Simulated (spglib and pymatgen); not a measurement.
Space group Im-3m (No. 229); a = b = c = 10.1973 Å, α = β = γ = 90.00°

```json
[
 {"atom": "Mg", "site": "2a", "symmetry": "m-3m", "x": "0.0000", "y": "0.0000", "z": "0.0000"},
 {"atom": "Mg", "site": "24h", "symmetry": "m.m2", "x": "0.0000", "y": "0.3437", "z": "0.3437"},
 {"atom": "Al", "site": "16f", "symmetry": ".3m", "x": "0.6708", "y": "0.6708", "z": "0.6708"},
 {"atom": "Al", "site": "12e", "symmetry": "4m.m", "x": "0.0000", "y": "0.0000", "z": "0.3001"}
]
```

Primitive lattice vectors (Å):
```
-5.0987   5.0987   5.0987
 5.0987  -5.0987   5.0987
 5.0987   5.0987  -5.0987
```

Problem. Compute the reciprocal basis b1, b2, b3 (a_i·b_j = 2π δ_ij).

Solution. rows in 1/Å:
```
0.0000  0.6162  0.6162
0.6162  0.0000  0.6162
0.6162  0.6162  0.0000
```

Zone volume 0.4679 Å⁻³.

Problem. How many irreducible k-points remain of a Γ-centred 6×6×6 mesh, with time reversal?

Solution. 16 of 216.

Structure: Materials Project mp-12766, relaxed with DFT. Worked out with spglib and pymatgen to 0.01 Å.
